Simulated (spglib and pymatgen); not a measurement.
Space group P2₁/c (No. 14); a = 7.925 Å, b = 6.735 Å, c = 7.702 Å, α = 90.00°, β = 91.29°, γ = 90.00°

```json
[
 {"atom": "Ba", "site": "4e", "symmetry": "1", "x": "0.7635", "y": "0.3838", "z": "0.0037"},
 {"atom": "Si", "site": "4e", "symmetry": "1", "x": "0.0751", "y": "0.4214", "z": "0.3731"},
 {"atom": "Si", "site": "4e", "symmetry": "1", "x": "0.4352", "y": "0.1502", "z": "0.1846"},
 {"atom": "Rh", "site": "4e", "symmetry": "1", "x": "0.3789", "y": "0.3964", "z": "0.3860"},
 {"atom": "Rh", "site": "4e", "symmetry": "1", "x": "0.1385", "y": "0.1676", "z": "0.1715"}
]
```

Task: How many optical modes are there at Γ, of which symmetry, and which show in IR and Raman spectra?

Result: Point group 2/m, 20 atoms in the primitive cell, 60 modes. Γ = 15Ag + 15Bg + 15Au + 15Bu. Acoustic: Au + 2Bu. IR active: 14Au + 13Bu. Raman active: 15Ag + 15Bg. Silent: none. (Labels as in phonopy's character tables, standard setting.)

The structure is the DFT-relaxed one (GGA, GGA+U or r2SCAN) of Materials Project entry mp-18655. Worked out with spglib and pymatgen to 0.01 Å.
